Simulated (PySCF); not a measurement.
Gas-phase reaction: 5 ethylsilane + C₂H₃ (vinyl) ⇌ SiH₃ + 4 (CH₃)₃SiH

Computed with PySCF and rigid-rotor harmonic-oscillator thermochemistry at 1 bar. † marks an energy on the PBE0/def2-TZVP geometry and frequencies. Open shells (unrestricted): C₂H₃ (vinyl) (multiplicity 2), SiH₃ (multiplicity 2); the rest are closed-shell singlets. B3LYP is the form with VWN-RPA correlation. The harmonic model lacks anharmonicity and excited electronic states, which grow with temperature; levels with a mode under 35 cm⁻¹ are left out. Internal rotation in ethylsilane, (CH₃)₃SiH is treated as a harmonic vibration of one conformer, which makes the entropy rough.

ΔH° and ΔS° at 298 K: B3LYP/def2-TZVP† -482 kJ, -182 J/K; PBE0/def2-SVP† -493 kJ, -182 J/K; r2SCAN/def2-TZVP† -539 kJ, -182 J/K; LDA/def2-TZVP† -558 kJ, -182 J/K; ωB97X-V/def2-TZVP† -513 kJ, -182 J/K.

Q: With the heat capacities included, give log10 K (1 bar) at 500, 600, 1800, 2000, 2500 K from B3LYP/def2-TZVP†, PBE0/def2-SVP†, r2SCAN/def2-TZVP†, LDA/def2-TZVP†, ωB97X-V/def2-TZVP†.

A: 
```json
[
 {"T (K)": "500", "B3LYP/def2-TZVP†": "41.1", "PBE0/def2-SVP†": "42.2", "r2SCAN/def2-TZVP†": "47.1", "LDA/def2-TZVP†": "49.0", "ωB97X-V/def2-TZVP†": "44.4"},
 {"T (K)": "600", "B3LYP/def2-TZVP†": "32.9", "PBE0/def2-SVP†": "33.8", "r2SCAN/def2-TZVP†": "37.8", "LDA/def2-TZVP†": "39.5", "ωB97X-V/def2-TZVP†": "35.6"},
 {"T (K)": "1800", "B3LYP/def2-TZVP†": "5.8", "PBE0/def2-SVP†": "6.1", "r2SCAN/def2-TZVP†": "7.4", "LDA/def2-TZVP†": "8.0", "ωB97X-V/def2-TZVP†": "6.7"},
 {"T (K)": "2000", "B3LYP/def2-TZVP†": "4.5", "PBE0/def2-SVP†": "4.7", "r2SCAN/def2-TZVP†": "5.9", "LDA/def2-TZVP†": "6.4", "ωB97X-V/def2-TZVP†": "5.3"},
 {"T (K)": "2500", "B3LYP/def2-TZVP†": "2.1", "PBE0/def2-SVP†": "2.3", "r2SCAN/def2-TZVP†": "3.3", "LDA/def2-TZVP†": "3.7", "ωB97X-V/def2-TZVP†": "2.7"}
]
```
